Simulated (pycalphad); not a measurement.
All values are pycalphad results on the COST 507 light-alloy database (1999) (1 atm), not direct measurements. The data set is of 1999 and partly superseded.

Molar enthalpy of Al-4.255Sn (wt.%) in equilibrium (SER reference):

```
T (K)  H (kJ/mol)          phases
-----  ----------  --------------
1100        34.30          liquid
1050        32.72          liquid
1000        31.13          liquid
975         30.34          liquid
950         29.55          liquid
900         18.65    fcc + liquid
850         15.72    fcc + liquid
800         14.05    fcc + liquid
750         12.48    fcc + liquid
700         10.96    fcc + liquid
650          9.49    fcc + liquid
600          8.05    fcc + liquid
550          6.65    fcc + liquid
500          5.20  fcc + bct (Sn)
475          4.53  fcc + bct (Sn)
450          3.87  fcc + bct (Sn)
400          2.56  fcc + bct (Sn)
350          1.28  fcc + bct (Sn)
```

Cooling from 950 K to 500 K, across the freezing range, releases 24.3 kJ/mol, or 873 J/g. The slope is 32 J/(mol K) in the liquid and 27 J/(mol K) just below the solidus, where it includes any heat of precipitation. Liquidus 927 K, solidus 502 K. Changes were sought between steps of 25 K, so a narrower field can be missed.
